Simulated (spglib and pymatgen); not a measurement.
**Ca2Ga2SiH2O8 in I-4**

```cif
data_H8Ca8Ga8O32Si4
_chemical_formula_sum 'Ca8 Ga8 Si4 H8 O32'
_space_group_name_H-M_alt 'I-4'
_space_group_IT_number 82
_space_group_name_Hall 'I -4'
_cell_length_a 9.04416
_cell_length_b 9.04416
_cell_length_c 9.02035
_cell_angle_alpha 90.000
_cell_angle_beta 90.000
_cell_angle_gamma 90.000
loop_
_atom_site_label
_atom_site_type_symbol
_atom_site_symmetry_multiplicity
_atom_site_Wyckoff_symbol
_atom_site_fract_x
_atom_site_fract_y
_atom_site_fract_z
_atom_site_occupancy
Ca1 Ca 8 g 0.14150 0.13680 0.14220 1
Ga1 Ga 8 g 0.24460 0.49800 0.00060 1
Si1 Si 2 d 0.50000 0.00000 0.25000 1
Si2 Si 2 c 0.00000 0.50000 0.25000 1
H1 H 8 g 0.31180 0.32390 0.33860 1
O1 O 8 g 0.14860 0.15050 0.41030 1
O2 O 8 g 0.41540 0.12530 0.14710 1
O3 O 8 g 0.11550 0.11140 0.88420 1
O4 O 8 g 0.12330 0.41230 0.14710 1
```

Which tensor components does the point group allow?

Point group: -4
Centre of inversion: no
Chiral (Sohncke) group: no
Spontaneous polarisation: forbidden
Dielectric tensor: 2 independent; non-zero ε11, ε22, ε33
Piezoelectric tensor: 4 independent; non-zero d14, d15, d24, d25, d31, d32, d36
Elastic tensor: 7 independent; non-zero C11, C12, C13, C16, C22, C23, C26, C33, C44, C55, C66

(Cartesian frame: a along x, b in the xy plane; Voigt indices.)

The structure is the DFT-relaxed one (GGA, GGA+U or r2SCAN) of Materials Project entry mp-760729. Worked out with spglib and pymatgen to 0.01 Å.
